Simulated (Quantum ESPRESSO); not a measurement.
Quantum ESPRESSO run on IrRu (P1, 2 atoms in the cell): self-consistent single point

Method: PBEsol, GBRV 1.5 ultrasoft (PBESOL) pseudopotentials (plane waves; Quantum ESPRESSO).

This input was run:

```fortran
&control
   calculation = 'scf',
   prefix = 'irru',
   outdir = './work',
   pseudo_dir = './',
   tprnfor = .true.,
   tstress = .true.,
/
&system
   ibrav = 0,
   nat = 2,
   ntyp = 2,
   ecutwfc = 40,
   ecutrho = 320,
   occupations = 'smearing',
   smearing = 'fermi-dirac',
   degauss = 0.0099958,
/
&electrons
   conv_thr = 1.0d-9,
   mixing_beta = 0.4,
/
ATOMIC_SPECIES
Ru   101.0700  ru_pbesol_v1.2.uspp.F.UPF
Ir   192.2170  ir_pbesol_v1.2.uspp.F.UPF
CELL_PARAMETERS angstrom
   2.72491000     0.00000000     0.00000000
  -1.36245500     2.35984100     0.00000000
   0.00000000     0.00000000     4.33070000
ATOMIC_POSITIONS crystal
Ru    0.64265700    0.33723900    0.00431500
Ir    0.02401000   -0.00390600    0.49568500
K_POINTS automatic
11 11 6  0 0 0
```

Log, with long lists cut:

```
     G-vector sticks info
     --------------------
     sticks:   dense  smooth     PW     G-vecs:    dense   smooth      PW
     Sum         583     295     91                18185     6459    1165

     bravais-lattice index     =            0
     lattice parameter (alat)  =       5.1493  a.u.
     unit-cell volume          =     187.9272 (a.u.)^3
     number of atoms/cell      =            2
     number of atomic types    =            2
     number of electrons       =        31.00
     number of Kohn-Sham states=           20
     kinetic-energy cutoff     =      40.0000  Ry
     charge density cutoff     =     320.0000  Ry
     scf convergence threshold =      1.0E-09
     mixing beta               =       0.4000
     number of iterations used =            8  plain     mixing
     Exchange-correlation= SLA  PW   PSX  PSC
                           (   1   4  10   8   0   0   0)

     crystal axes: (cart. coord. in units of alat)
               a(1) = (   1.000000   0.000000   0.000000 )
               a(2) = (  -0.500000   0.866025   0.000000 )
               a(3) = (   0.000000   0.000000   1.589300 )

     reciprocal axes: (cart. coord. in units 2 pi/alat)
               b(1) = (  1.000000  0.577350 -0.000000 )
               b(2) = (  0.000000  1.154701  0.000000 )
               b(3) = (  0.000000 -0.000000  0.629208 )

     ./ru_pbesol_v1.2.uspp.F.UPF
     Pseudo is Ultrasoft + core correction, Zval = 16.0
     Using radial grid of  967 points,  6 beta functions with:
     Q(r) pseudized with  8 coefficients,  rinner =    1.300   1.300   1.300
                                                       1.300   1.300

     ./ir_pbesol_v1.2.uspp.F.UPF
     Pseudo is Ultrasoft + core correction, Zval = 15.0
     Using radial grid of  983 points,  7 beta functions with:
     Q(r) pseudized with  8 coefficients,  rinner =    1.400   1.400   1.400
                                                       1.400   1.400

     atomic species   valence    mass     pseudopotential
     Ru               16.00   101.07000     Ru( 1.00)
     Ir               15.00   192.21700     Ir( 1.00)

     No symmetry found

   Cartesian axes

     site n.     atom                  positions (alat units)
         1        Ru     tau(   1) = (   0.4740375   0.2920575   0.0068578  )
         2        Ir     tau(   2) = (   0.0259630  -0.0033827   0.7877923  )

     number of k points=   364  Fermi-Dirac smearing, width (Ry)=  0.0100

     Number of k-points >= 100: set verbosity='high' to print them.

     Dense  grid:    18185 G-vectors     FFT dimensions: (  30,  30,  48)

     Smooth grid:     6459 G-vectors     FFT dimensions: (  24,  24,  36)

     Initial potential from superposition of free atoms

     starting charge      29.5000, renormalised to      31.0000

     negative rho (up, down):  4.499E-01 0.000E+00

     Self-consistent Calculation

     iteration #  1     ecut=    40.00 Ry     beta= 0.40
     Davidson diagonalization with overlap
     ethr =  1.00E-02,  avg # of iterations =  2.6

     negative rho (up, down):  3.881E-01 0.000E+00

     total energy              =    -374.63283145 Ry
     estimated scf accuracy    <       3.97310263 Ry

     iteration #  2     ecut=    40.00 Ry     beta= 0.40
     Davidson diagonalization with overlap
     ethr =  1.00E-02,  avg # of iterations =  2.1

     negative rho (up, down):  3.999E-01 0.000E+00

     total energy              =    -374.92423446 Ry
     estimated scf accuracy    <       9.16117998 Ry

     iteration #  3     ecut=    40.00 Ry     beta= 0.40
     Davidson diagonalization with overlap
     ethr =  1.00E-02,  avg # of iterations =  2.0

     negative rho (up, down):  3.865E-01 0.000E+00

     total energy              =    -375.88800046 Ry
     estimated scf accuracy    <       0.13279324 Ry

   [... 7 blocks of this kind left out ...]

     iteration # 11     ecut=    40.00 Ry     beta= 0.40
     Davidson diagonalization with overlap
     ethr =  2.61E-11,  avg # of iterations =  5.0

     negative rho (up, down):  3.841E-01 0.000E+00

     total energy              =    -375.91109330 Ry
     estimated scf accuracy    <       0.00000003 Ry

     iteration # 12     ecut=    40.00 Ry     beta= 0.40
     Davidson diagonalization with overlap
     ethr =  2.61E-11,  avg # of iterations =  2.0

     negative rho (up, down):  3.841E-01 0.000E+00

     End of self-consistent calculation

     Number of k-points >= 100: set verbosity='high' to print the bands.

     the Fermi energy is    24.1927 ev

!    total energy              =    -375.91109330 Ry
     estimated scf accuracy    <          3.6E-10 Ry
     smearing contrib. (-TS)   =      -0.00806060 Ry
     internal energy E=F+TS    =    -375.90303270 Ry

     The total energy is F=E-TS. E is the sum of the following terms:
     one-electron contribution =     -41.07272605 Ry
     hartree contribution      =      46.34861195 Ry
     xc contribution           =     -75.96029641 Ry
     ewald contribution        =    -305.21862218 Ry

     convergence has been achieved in  12 iterations

     negative rho (up, down):  3.841E-01 0.000E+00

     Forces acting on atoms (cartesian axes, Ry/au):

     atom    1 type  1   force =     0.03909346   -0.00733511   -0.01844385
     atom    2 type  2   force =    -0.03909346    0.00733511    0.01844385

     Total force =     0.062004     Total SCF correction =     0.000030

     negative rho (up, down):  3.841E-01 0.000E+00
          total   stress  (Ry/bohr**3)                   (kbar)     P=      -50.39
  -0.00039614   0.00010409  -0.00006662          -58.27       15.31       -9.80
   0.00010409  -0.00039131  -0.00000016           15.31      -57.56       -0.02
  -0.00006662  -0.00000016  -0.00024016           -9.80       -0.02      -35.33

   JOB DONE.
```

The run converged in 12 iterations.

The starting cell comes from a database of computed structures (which also holds hypothetical and non-ambient phases and stackings), without a prior relaxation at this level. Its atoms were displaced at random from the sites of space group no. 187. Spin polarisation is off. With a pressure of about -5 GPa the cell is away from its equilibrium volume at this level. Forces in this geometry exceed 1 eV/Å.

Cost on one core of a shared machine: roughly 3 min.
